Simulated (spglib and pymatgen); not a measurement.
YCuSi2Ni: one structure

```cif
data_Cu2Ni2Si4Y2
_chemical_formula_sum 'Y2 Si4 Cu2 Ni2'
_space_group_name_H-M_alt 'I-4m2'
_space_group_IT_number 119
_space_group_name_Hall 'I -4 -2'
_cell_length_a 3.98128
_cell_length_b 3.98128
_cell_length_c 9.80925
_cell_angle_alpha 90.000
_cell_angle_beta 90.000
_cell_angle_gamma 90.000
loop_
_atom_site_label
_atom_site_type_symbol
_atom_site_symmetry_multiplicity
_atom_site_Wyckoff_symbol
_atom_site_fract_x
_atom_site_fract_y
_atom_site_fract_z
_atom_site_occupancy
Y1 Y 2 a 0.00000 0.00000 0.00000 1
Si1 Si 4 e 0.00000 0.00000 0.37792 1
Cu1 Cu 2 d 0.50000 0.00000 0.25000 1
Ni1 Ni 2 c 0.00000 0.50000 0.25000 1
```

List the strongest reflections for Co Kα radiation (λ = 1.79026 Å).

Simulated powder pattern, Co Kα, λ = 1.79026 Å (kinematic, ideal powder, no thermal factors, no anomalous dispersion; the 30 strongest lines at most, above 1 %, up to 2θ = 90°):

| 2θ (°) | d (Å) | I/Imax (%) | hkl |
|---|---|---|---|
| 21.03 | 4.905 | 5.5 | (002) |
| 28.09 | 3.689 | 13 | (101) |
| 41.50 | 2.527 | 35 | (103) |
| 42.82 | 2.452 | 14 | (004) |
| 43.01 | 2.442 | 100 | (112) |
| 53.44 | 1.991 | 41 | (200) |
| 57.90 | 1.849 | 7.9 | (114) |
| 58.06 | 1.845 | 1.3 | (202) |
| 61.15 | 1.760 | 12 | (105) |
| 61.46 | 1.752 | 3.4 | (211) |
| 69.84 | 1.564 | 15 | (213) |
| 70.78 | 1.546 | 12 | (204) |
| 78.57 | 1.414 | 16 | (116) |
| 78.98 | 1.408 | 13 | (220) |
| 85.52 | 1.318 | 10 | (215) |

Coordinates from mp-1215939 of the Materials Project (computed, not measured). Analysis: spglib and pymatgen, 0.01 Å.
